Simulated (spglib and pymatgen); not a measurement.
Space group I4/mmm (No. 139); a = b = 4.0456 Å, c = 20.3562 Å, α = β = γ = 90.00°

```json
[
 {"atom": "Sr", "site": "2b", "symmetry": "4/mmm", "x": "0.0000", "y": "0.0000", "z": "0.5000"},
 {"atom": "Gd", "site": "4e", "symmetry": "4mm", "x": "0.0000", "y": "0.0000", "z": "0.3166"},
 {"atom": "Sc", "site": "4e", "symmetry": "4mm", "x": "0.0000", "y": "0.0000", "z": "0.1019"},
 {"atom": "O", "site": "2a", "symmetry": "4/mmm", "x": "0.0000", "y": "0.0000", "z": "0.0000"},
 {"atom": "O", "site": "4e", "symmetry": "4mm", "x": "0.0000", "y": "0.0000", "z": "0.2111"},
 {"atom": "O", "site": "8g", "symmetry": "2mm.", "x": "0.0000", "y": "0.5000", "z": "0.1130"}
]
```

Question: Generate every atomic position in the conventional cell.

Answer: 24 atoms, in fractional coordinates:

```csv
atom,x,y,z
Sr,0.0000,0.0000,0.5000
Sr,0.5000,0.5000,0.0000
Gd,0.0000,0.0000,0.3166
Gd,0.0000,0.0000,0.6834
Gd,0.5000,0.5000,0.1834
Gd,0.5000,0.5000,0.8166
Sc,0.0000,0.0000,0.1019
Sc,0.0000,0.0000,0.8981
Sc,0.5000,0.5000,0.3981
Sc,0.5000,0.5000,0.6019
O,0.0000,0.0000,0.0000
O,0.5000,0.5000,0.5000
O,0.0000,0.0000,0.2111
O,0.0000,0.0000,0.7889
O,0.5000,0.5000,0.2889
O,0.5000,0.5000,0.7111
O,0.0000,0.5000,0.1130
O,0.0000,0.5000,0.3870
O,0.0000,0.5000,0.6130
O,0.0000,0.5000,0.8870
O,0.5000,0.0000,0.1130
O,0.5000,0.0000,0.3870
O,0.5000,0.0000,0.6130
O,0.5000,0.0000,0.8870
```

Coordinates from mp-1101990 of the Materials Project (computed, not measured). (spglib and pymatgen; tolerance 0.01 Å.)
